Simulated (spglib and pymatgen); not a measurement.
Total pair distribution g(r) of the ideal crystal, all pairs weighted alike, broadened by a Gaussian of σ = 0.08 Å:

| r (Å) | g(r) |
|---|---|
| 2.1 | 0.00 |
| 2.2 | 0.05 |
| 2.3 | 0.93 |
| 2.4 | 3.74 |
| 2.5 | 3.37 |
| 2.6 | 0.76 |
| 2.7 | 0.70 |
| 2.8 | 1.74 |
| 2.9 | 1.19 |
| 3.0 | 0.36 |
| 3.1 | 1.31 |
| 3.2 | 2.29 |
| 3.3 | 1.44 |
| 3.4 | 1.05 |
| 3.5 | 1.34 |
| 3.6 | 1.32 |
| 3.7 | 0.65 |
| 3.8 | 0.12 |
| 3.9 | 0.05 |
| 4.0 | 0.13 |
| 4.1 | 0.10 |
| 4.2 | 0.17 |
| 4.3 | 0.67 |
| 4.4 | 1.07 |
| 4.5 | 1.12 |
| 4.6 | 1.29 |
| 4.7 | 1.90 |
| 4.8 | 2.31 |
| 4.9 | 1.72 |
| 5.0 | 0.94 |
| 5.1 | 0.90 |
| 5.2 | 1.09 |
| 5.3 | 0.85 |
| 5.4 | 0.57 |
| 5.5 | 0.43 |
| 5.6 | 0.97 |
| 5.7 | 0.95 |
| 5.8 | 0.80 |
| 5.9 | 1.48 |
| 6.0 | 1.22 |

Problem. Pick the candidate that matches the pair distribution.
A. Pr2AlSi, Amm2 (No. 38), a = 4.1270 Å, b = 4.5238 Å, c = 11.3952 Å, α = β = γ = 90.00°
B. Pr(SiAg)2, I4/mmm (No. 139), a = b = 4.2524 Å, c = 10.6804 Å, α = β = γ = 90.00°
C. PrSi2Ir3, Imma (No. 74), a = 7.2006 Å, b = 9.7893 Å, c = 5.6286 Å, α = β = γ = 90.00°
D. Pr(SiPd)2, I4/mmm (No. 139), a = b = 4.2417 Å, c = 9.9491 Å, α = β = γ = 90.00°

Solution. C, PrSi2Ir3, Imma (No. 74), a = 7.2006 Å, b = 9.7893 Å, c = 5.6286 Å, α = β = γ = 90.00°

Other candidates: Pr(SiPd)2, DFT-relaxed, Materials Project mp-3278; Pr2AlSi, DFT-relaxed, Materials Project mp-1219910; Pr(SiAg)2, DFT-relaxed, Materials Project mp-31203.

Coordinates from mp-1209310 of the Materials Project (computed, not measured). Worked out with spglib and pymatgen to 0.01 Å.
